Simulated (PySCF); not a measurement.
A structure optimised at B3LYP-D3(BJ)/def2-SVP, used in a PySCF frequency run:

```xyz
5

Ge    -0.7687     0.2997     0.0000
F     -1.4577    -0.4969     1.3701
F     -1.4577    -0.4969    -1.3701
Br     1.4858    -0.0691     0.0000
H     -1.1672     1.7733     0.0000
```

Write its SMILES, formula and point group.

[F][GeH]([F])[Br], BrF₂GeH, Cs

What are its rotational constants (standard atomic weights)?

5.5674, 1.5760, 1.3565 GHz
